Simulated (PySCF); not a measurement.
Gas-phase reaction: 3 ZnF2 + 2 C → 3 Zn + C2F6

Energies from PySCF, thermal terms from the rigid-rotor harmonic-oscillator model, ideal gas at 1 bar. † marks an energy on the PBE0/def2-TZVP geometry and frequencies; other levels use their own. MP2 freezes the core. Open shells (unrestricted): C (multiplicity 3, electronic degeneracy 9); the rest are closed-shell singlets. Spin-orbit splitting is ignored; it lowers the true energy and changes the entropy of C. Zn: all electrons, no relativistic terms. MP2 isn't extrapolated to the basis-set limit; its ΔH°(298 K) is -890.0 kJ in def2-SVP and -856.6 kJ in def2-TZVPP. The harmonic model lacks anharmonicity and excited electronic states, which grow with temperature; levels with a mode under 35 cm⁻¹ are left out. Internal rotation in C2F6 is treated as a harmonic vibration of one conformer, which makes the entropy rough.

ΔH° and ΔS° at 298 K: M06-2X/def2-TZVP† -948 kJ, -261 J/K; MP2/def2-SVP† -890 kJ, -261 J/K; PBE/def2-TZVP† -1025 kJ, -261 J/K; PBE0/def2-SVP† -1096 kJ, -261 J/K; PBE0/def2-TZVP -986 kJ, -261 J/K; LDA/def2-TZVP† -1242 kJ, -261 J/K.

Question: With the heat capacities included, give log10 K (1 bar) at 500, 600, 1400, 1800, 2000 K from M06-2X/def2-TZVP†, MP2/def2-SVP†, PBE/def2-TZVP†, PBE0/def2-SVP†, PBE0/def2-TZVP, LDA/def2-TZVP†.

Answer: 
| T (K) | M06-2X/def2-TZVP† | MP2/def2-SVP† | PBE/def2-TZVP† | PBE0/def2-SVP† | PBE0/def2-TZVP | LDA/def2-TZVP† |
|---|---|---|---|---|---|---|
| 500 | 85.2 | 79.2 | 93.3 | 100.7 | 89.2 | 116.0 |
| 600 | 68.6 | 63.6 | 75.4 | 81.5 | 71.9 | 94.3 |
| 1400 | 21.2 | 19.0 | 24.1 | 26.7 | 22.6 | 32.2 |
| 1800 | 13.3 | 11.6 | 15.5 | 17.6 | 14.4 | 21.9 |
| 2000 | 10.6 | 9.0 | 12.6 | 14.4 | 11.6 | 18.3 |
